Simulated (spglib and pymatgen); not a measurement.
Simulated powder pattern, Cu Kα, λ = 1.54184 Å (kinematic, ideal powder, no thermal factors, no anomalous dispersion; the 14 strongest lines at most, above 1 %, up to 2θ = 90°):

```csv
2θ (°),I/Imax (%)
23.80,19
25.24,100
29.16,23
33.55,24
34.79,43
41.86,10
45.32,40
49.11,16
49.51,16
54.68,10
55.53,11
66.79,13
68.29,11
71.89,10
```

Problem. Pick the candidate that matches the pattern.
A. SiC, P6₃mc (No. 186), a = b = 3.0735 Å, c = 5.0453 Å, α = β = 90.00°, γ = 120.00°
B. SiC, P6₃mc (No. 186), a = b = 3.0772 Å, c = 20.1256 Å, α = β = 90.00°, γ = 120.00°
C. WC, P-6m2 (No. 187), a = b = 2.9166 Å, c = 2.8394 Å, α = β = 90.00°, γ = 120.00°
D. BaC6, P6₃/mmc (No. 194), a = b = 4.3165 Å, c = 10.6838 Å, α = β = 90.00°, γ = 120.00°

Solution. D, BaC6, P6₃/mmc (No. 194), a = b = 4.3165 Å, c = 10.6838 Å, α = β = 90.00°, γ = 120.00°

Other candidates: SiC, DFT-relaxed, Materials Project mp-7140; WC, DFT-relaxed, Materials Project mp-1894; SiC, DFT-relaxed, Materials Project mp-567505.

Coordinates from mp-1214417 of the Materials Project (computed, not measured). Analysis: spglib and pymatgen, 0.01 Å.
